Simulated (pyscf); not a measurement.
PySCF, gas phase, ωB97X-D3(BJ)/def2-SVP geometries.

For the elementary gas-phase step HO–Al(OH)–OH + H₂C=CH–CH₃ → H₃C–CH(CH₃)–O–Al(OH)–OH (singlet surface; H–O broken, C–O, C–H formed), what barrier and reaction energy does ωB97M-D3(BJ)/def2-TZVP give, measured from the separated reactants?

ΔE‡ = 50.1 kcal/mol, ΔE = -16.6 kcal/mol. Zero-point energy shifts the barrier by -1.6 kcal/mol. It is an addition across a multiple bond or ene-type step, with an imaginary mode of 2028i cm⁻¹. On the reactant side the descent ends in a complex (not fully relaxed), 4.2 kcal/mol under the separated species and 54.3 kcal/mol under the saddle at ωB97X-D3(BJ)/def2-TZVP. One saddle was located; it need not be the lowest between these sides.
